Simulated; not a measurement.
# Gate voltage at the highest density: Y2COS MXene under 2H-MoTe2, AA'

A layer charged from one gate needs a voltage that grows with the carrier density; the slope is e over the total capacitance.

How it was computed: unnamed code, plane waves with PAW datasets (the program's set soft_2), PBEsol-D3(BJ); isolated slab, charged sheet 4 Å from the outer atoms behind model barriers, atoms held, Fermi-Dirac smearing of 0.02585 eV. The voltage is that of the gate against the layer's Fermi level, from the uncharged case, which has no gap over 0.05 eV.

```tsv
run	added electrons (10¹³ per cm²)	gate voltage (V)
run 1	−1.00	−0.53
run 2	−2.00	−1.05
run 3	−4.00	−2.11
run 4	−7.00	−3.71
run 5	−11.00	?
```

**Question.** What value belongs in the row marked “?”, and how far can the other rows tell?

A least-squares line through the 4 rows shown has slope 0.5305 and intercept 0.0067; no row lies more than 0.01 V off it. The capacitance is 1.602/0.5305 = 3.02 µF/cm², against 2.21 µF/cm² for plates 4 Å apart in vacuum; it is the larger, as where the added charge has its centre outside the outer atoms (not examined here). At −11.00 it gives 0.5305 × (−11.00) + 0.0067 = −5.83 V, beyond the rows fitted. Rounding and scatter of the rows alone allow about ±0.016 V there.

The run itself gives −5.86 V: a miss of −0.03 V, or 0.5 % of the value. The capacitance falls a little towards the highest density.

Caveats: The gates are model sheets, not atoms, and low densities sample few k-points. Spin-orbit coupling is left out, which changes the bands of elements this heavy.

Measured cost of this study's runs, whether or not they are used above (PBEsol-D3(BJ), Y2Te2MoCSO, 8 atoms, cutoff 420 eV), all on 4 threads of Arm Neoverse V1, shared host:

| run | charge | k-mesh | wall time |
| --- | --- | --- | --- |
| cell relaxation | 0 | 12×12×1 | 3.7 min |
| SCF, bands and DOS | 0 | 48×48×1 | 7.9 min |
| SCF | +0.010706 | 48×48×1 | 7.4 min |
| SCF | +0.021413 | 48×48×1 | 7.5 min |
| SCF | +0.042825 | 48×48×1 | 7.7 min |
| SCF | +0.074944 | 48×48×1 | 7.8 min |
| SCF | +0.117769 | 48×48×1 | 7.9 min |
| SCF, bands and DOS | -0.021413 | 48×48×1 | 8.3 min |
| SCF, bands and DOS | -0.064238 | 48×48×1 | 8.9 min |
| relaxation of atoms | -0.064238 | 18×18×1 | 5.5 min |
| relaxation of atoms | -0.021413 | 18×18×1 | 4.7 min |

[Logs are printed without paths, hosts, clocks, repeated set-up lines and the standing remarks that a program may print on its own settings, such as how far it seeks lower states.]
